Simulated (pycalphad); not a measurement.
Source of the numbers: pycalphad with the COST 507 light-alloy database (1999); pressure 1 atm. The data set is of 1999 and partly superseded. Phase fractions are per mole of atoms.

### Question
Give the equilibrium state of Al-33.14W (wt.%) at 752 °C.

### Answer
liquid, fraction 0.595, with 0.41 W wt.%; AL5W, fraction 0.405, with 57.7 W wt.%.

### Question
Give the equilibrium state of Al-33.14W (wt.%) at 602 °C.

### Answer
```
T = 875.00 K, P = 101325 Pa, N = 1 mol of atoms
G = -38297 J/mol, H = 11868 J/mol, S = 57.33 J/(mol K)  (SER reference)
chemical potentials (J/mol): Al -34406, W -91801
phase             fraction      x(Al)       x(W)
AL12W               0.8811     0.9231     0.0769
FCC_A1              0.1189     0.9998   0.000189
```

Database names, with the compositions (at.%) that they take in these runs: AL5W: Al 83 W 17; AL12W: Al 92 W 8. FCC_A1 is fcc.
